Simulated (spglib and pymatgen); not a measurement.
## CeTl(PSe3)2 structure problem

```cif
data_Ce4P8Se24Tl4
_chemical_formula_sum 'Ce4 Tl4 P8 Se24'
_space_group_name_H-M_alt 'P21/c'
_space_group_IT_number 14
_space_group_name_Hall '-P 2ybc'
_cell_length_a 12.50622
_cell_length_b 7.86524
_cell_length_c 12.00814
_cell_angle_alpha 90.000
_cell_angle_beta 109.691
_cell_angle_gamma 90.000
loop_
_space_group_symop_operation_xyz
  'x, y, z'
  '-x, -y, -z'
  '-x, y+1/2, -z+1/2'
  'x, -y+1/2, z+1/2'
loop_
_atom_site_label
_atom_site_type_symbol
_atom_site_symmetry_multiplicity
_atom_site_Wyckoff_symbol
_atom_site_fract_x
_atom_site_fract_y
_atom_site_fract_z
_atom_site_occupancy
Ce1 Ce 4 e 0.34920 0.60420 0.09460 1
Tl1 Tl 4 e 0.12820 0.41020 0.37520 1
P1 P 4 e 0.32220 0.09740 0.25390 1
P2 P 4 e 0.20810 0.88190 0.26780 1
Se1 Se 4 e 0.12760 0.78510 0.08500 1
Se2 Se 4 e 0.67030 0.18600 0.13170 1
Se3 Se 4 e 0.21110 0.29200 0.13800 1
Se4 Se 4 e 0.55240 0.47310 0.31520 1
Se5 Se 4 e 0.41000 0.19220 0.43600 1
Se6 Se 4 e 0.10880 0.98100 0.37210 1
```

### Question
Compute the powder pattern for neutron radiation (λ = 1.5401 Å).

### Answer
Simulated powder pattern, neutron, λ = 1.5401 Å (kinematic, ideal powder, no thermal factors, coherent scattering alone; the 30 strongest lines at most, above 1 %, up to 2θ = 90°):

| 2θ (°) | d (Å) | I/Imax (%) | hkl |
|---|---|---|---|
| 25.91 | 3.435 | 20 | (121) |
| 27.69 | 3.218 | 22 | (212) |
| 28.84 | 3.093 | 100 | (-2 2 2) |
| 29.07 | 3.069 | 21 | (-4 0 2) |
| 29.45 | 3.029 | 29 | (113) |
| 30.33 | 2.944 | 24 | (400) |
| 31.23 | 2.861 | 33 | (-3 2 1) |
| 31.25 | 2.859 | 40 | (-4 1 2) |
| 31.62 | 2.826 | 26 | (004) |
| 32.20 | 2.777 | 16 | (-2 1 4) |
| 33.66 | 2.660 | 19 | (014) |
| 34.11 | 2.626 | 37 | (222) |
| 35.01 | 2.560 | 28 | (321) |
| 35.83 | 2.503 | 36 | (-4 0 4) |
| 36.52 | 2.457 | 19 | (131) |
| 47.98 | 1.894 | 20 | (141) |
| 51.16 | 1.783 | 14 | (-2 2 6) |
| 52.34 | 1.746 | 16 | (-6 2 4) |
| 52.82 | 1.731 | 17 | (-7 1 3) |
| 53.17 | 1.721 | 22 | (414) |
| 54.96 | 1.669 | 14 | (-6 0 6) |
| 56.16 | 1.636 | 15 | (135) |
| 58.82 | 1.568 | 24 | (-3 2 7) |
| 63.10 | 1.472 | 25 | (-3 5 1)+(800) |
| 63.47 | 1.464 | 26 | (-1 5 3) |
| 66.57 | 1.403 | 20 | (-5 4 5) |
| 72.11 | 1.308 | 16 | (900) |
| 72.17 | 1.307 | 15 | (353) |
| 80.36 | 1.194 | 20 | (651) |
| 89.19 | 1.097 | 15 | (-5 6 5) |

Structure: Materials Project mp-1195195, relaxed with DFT. Analysis: spglib and pymatgen, 0.01 Å.
